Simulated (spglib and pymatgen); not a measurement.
This cell was written in a non-standard basis with a shifted origin.

```
CELL_PARAMETERS angstrom
      2.25506     3.59908    -2.47729
      3.77023     1.12515    -2.94874
      2.33619     2.34943    -4.82053
ATOMIC_POSITIONS crystal
  H  0.94841 0.92580 0.42074
  V  0.41107 0.38846 0.22769
  V  0.48575 0.46314 0.61379
```

Reduce this cell to its standard setting and name the space group.

Monoclinic, point group 2/m, Pearson symbol mS6; the primitive cell holds 3 atoms. Sites, in one of the equivalent choices of origin:

Space group C2/m (No. 12); a = 4.427 Å, b = 2.939 Å, c = 4.429 Å, α = γ = 90.00°, β = 97.32°

```json
[
 {"atom": "V", "site": "4i", "symmetry": "m", "x": "0.2304", "y": "0.5000", "z": "0.2677"},
 {"atom": "H", "site": "2a", "symmetry": "2/m", "x": "0.0000", "y": "0.0000", "z": "0.0000"}
]
```

The structure is the DFT-relaxed one (GGA, GGA+U or r2SCAN) of Materials Project entry mp-642644. Analysis: spglib and pymatgen, 0.01 Å.
